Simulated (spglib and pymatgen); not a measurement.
```cif
data_H32N16Na16
_chemical_formula_sum 'Na16 H32 N16'
_space_group_name_H-M_alt 'Fddd :1'
_space_group_IT_number 70
_space_group_name_Hall 'F 2 2 -1d'
_cell_length_a 7.81098
_cell_length_b 9.00047
_cell_length_c 10.14305
_cell_angle_alpha 90.000
_cell_angle_beta 90.000
_cell_angle_gamma 90.000
loop_
_space_group_symop_operation_xyz
  'x, y, z'
  '-x, -y, z'
  'x, -y, -z'
  '-x, y, -z'
  '-x+1/4, -y+1/4, -z+1/4'
  'x+1/4, y+1/4, -z+1/4'
  '-x+1/4, y+1/4, z+1/4'
  'x+1/4, -y+1/4, z+1/4'
  'x, y+1/2, z+1/2'
  '-x, -y+1/2, z+1/2'
  'x, -y+1/2, -z+1/2'
  '-x, y+1/2, -z+1/2'
  '-x+1/4, -y+3/4, -z+3/4'
  'x+1/4, y+3/4, -z+3/4'
  '-x+1/4, y+3/4, z+3/4'
  'x+1/4, -y+3/4, z+3/4'
  'x+1/2, y, z+1/2'
  '-x+1/2, -y, z+1/2'
  'x+1/2, -y, -z+1/2'
  '-x+1/2, y, -z+1/2'
  '-x+3/4, -y+1/4, -z+3/4'
  'x+3/4, y+1/4, -z+3/4'
  '-x+3/4, y+1/4, z+3/4'
  'x+3/4, -y+1/4, z+3/4'
  'x+1/2, y+1/2, z'
  '-x+1/2, -y+1/2, z'
  'x+1/2, -y+1/2, -z'
  '-x+1/2, y+1/2, -z'
  '-x+3/4, -y+3/4, -z+1/4'
  'x+3/4, y+3/4, -z+1/4'
  '-x+3/4, y+3/4, z+1/4'
  'x+3/4, -y+3/4, z+1/4'
loop_
_atom_site_label
_atom_site_type_symbol
_atom_site_symmetry_multiplicity
_atom_site_Wyckoff_symbol
_atom_site_fract_x
_atom_site_fract_y
_atom_site_fract_z
_atom_site_occupancy
Na1 Na 16 g 0.00000 0.00000 0.14678 1
H1 H 32 h 0.17529 0.03433 0.57181 1
N1 N 16 e 0.24125 0.00000 0.00000 1
```

**Question.** Compute the powder pattern for Co Kα radiation (λ = 1.79026 Å).

**Answer.** Simulated powder pattern, Co Kα, λ = 1.79026 Å (kinematic, ideal powder, no thermal factors, no anomalous dispersion; the 30 strongest lines at most, above 1 %, up to 2θ = 90°):

```json
[
 {"2θ (°)": "20.22", "d (Å)": "5.099", "I/Imax (%)": "100", "hkl": "(111)"},
 {"2θ (°)": "30.84", "d (Å)": "3.366", "I/Imax (%)": "20", "hkl": "(022)"},
 {"2θ (°)": "33.63", "d (Å)": "3.094", "I/Imax (%)": "75", "hkl": "(202)"},
 {"2θ (°)": "35.33", "d (Å)": "2.950", "I/Imax (%)": "9.5", "hkl": "(220)"},
 {"2θ (°)": "35.53", "d (Å)": "2.933", "I/Imax (%)": "61", "hkl": "(113)"},
 {"2θ (°)": "38.73", "d (Å)": "2.700", "I/Imax (%)": "24", "hkl": "(131)"},
 {"2θ (°)": "41.34", "d (Å)": "2.536", "I/Imax (%)": "2.9", "hkl": "(004)"},
 {"2θ (°)": "43.26", "d (Å)": "2.428", "I/Imax (%)": "18", "hkl": "(311)"},
 {"2θ (°)": "46.88", "d (Å)": "2.250", "I/Imax (%)": "46", "hkl": "(040)"},
 {"2θ (°)": "49.04", "d (Å)": "2.157", "I/Imax (%)": "30", "hkl": "(133)"},
 {"2θ (°)": "52.87", "d (Å)": "2.011", "I/Imax (%)": "24", "hkl": "(313)"},
 {"2θ (°)": "54.57", "d (Å)": "1.953", "I/Imax (%)": "23", "hkl": "(400)"},
 {"2θ (°)": "55.25", "d (Å)": "1.930", "I/Imax (%)": "7.9", "hkl": "(331)"},
 {"2θ (°)": "55.49", "d (Å)": "1.923", "I/Imax (%)": "75", "hkl": "(224)"},
 {"2θ (°)": "58.93", "d (Å)": "1.820", "I/Imax (%)": "21", "hkl": "(242)"},
 {"2θ (°)": "62.38", "d (Å)": "1.728", "I/Imax (%)": "4.8", "hkl": "(151)"},
 {"2θ (°)": "63.55", "d (Å)": "1.700", "I/Imax (%)": "14", "hkl": "(333)"},
 {"2θ (°)": "64.26", "d (Å)": "1.683", "I/Imax (%)": "2.1", "hkl": "(044)"},
 {"2θ (°)": "68.89", "d (Å)": "1.583", "I/Imax (%)": "13", "hkl": "(026)"},
 {"2θ (°)": "70.18", "d (Å)": "1.557", "I/Imax (%)": "6.9", "hkl": "(153)"},
 {"2θ (°)": "72.06", "d (Å)": "1.522", "I/Imax (%)": "4.1", "hkl": "(511)"},
 {"2θ (°)": "74.74", "d (Å)": "1.475", "I/Imax (%)": "16", "hkl": "(440)"},
 {"2θ (°)": "75.32", "d (Å)": "1.465", "I/Imax (%)": "2.4", "hkl": "(351)"},
 {"2θ (°)": "79.01", "d (Å)": "1.407", "I/Imax (%)": "7.3", "hkl": "(117)"},
 {"2θ (°)": "79.43", "d (Å)": "1.401", "I/Imax (%)": "4.6", "hkl": "(513)"},
 {"2θ (°)": "79.47", "d (Å)": "1.400", "I/Imax (%)": "2.0", "hkl": "(260)"},
 {"2θ (°)": "81.39", "d (Å)": "1.373", "I/Imax (%)": "2.8", "hkl": "(531)"},
 {"2θ (°)": "82.60", "d (Å)": "1.356", "I/Imax (%)": "5.7", "hkl": "(353)"},
 {"2θ (°)": "88.14", "d (Å)": "1.287", "I/Imax (%)": "5.3", "hkl": "(137)"},
 {"2θ (°)": "88.56", "d (Å)": "1.282", "I/Imax (%)": "3.1", "hkl": "(533)"}
]
```

Coordinates from mp-23850 of the Materials Project (computed, not measured). Worked out with spglib and pymatgen to 0.01 Å.
